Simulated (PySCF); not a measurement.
SMILES Bc1ccc(C(F)(F)F)s1 (C₅H₄BF₃S), GFN2-xTB optimised geometry.

```
14

B     -1.41    -2.23     0.00
C     -0.46    -1.04     0.00
C      0.92    -1.04     0.00
C      1.51     0.23     0.00
C      0.56     1.22     0.00
C      0.81     2.69     0.00
F      2.12     2.97    -0.01
F      0.27     3.31    -1.07
F      0.30     3.31     1.08
S     -1.04     0.60     0.00
H     -0.96    -3.31     0.00
H     -2.56    -2.06     0.00
H      1.50    -1.95     0.00
H      2.56     0.43     0.00
```

Density from B3LYP/def2-TZVP (PySCF 2.14.0) at that geometry.

Minimum of the electron density along straight lines between bonded atoms, close to the bond critical point (lines longer than 1.1 times the sum of covalent radii, or with two minima, are not listed):

```tsv
bond	length / Å	ρ at the minimum / e bohr⁻³	∇²ρ there / e bohr⁻⁵	position (fraction from the first atom)
B1–C2	1.527	0.193	?	0.33
C2–C3	1.380	0.326	-0.97	0.50
C3–C4	1.399	0.316	-0.93	0.50
C4–C5	1.371	0.328	-0.96	0.48
C5–C6	1.488	0.283	?	0.47
C6–F7	1.341	0.287	-0.54	0.34
C6–F8	1.345	0.285	-0.57	0.35
C6–F9	1.346	0.285	-0.57	0.35
C2–S10	1.744	0.209	-0.40	0.46
C5–S10	1.717	0.218	-0.47	0.50
B1–H11	1.167	0.194	-0.37	0.44
B1–H12	1.167	0.195	-0.38	0.44
C3–H13	1.075	0.293	-1.07	0.65
C4–H14	1.075	0.292	-1.07	0.65
```

Problem. Complete the blanks.

Solution. 
- B1–C2, ∇²ρ there / e bohr⁻⁵: -0.10
- C5–C6, ∇²ρ there / e bohr⁻⁵: -0.82
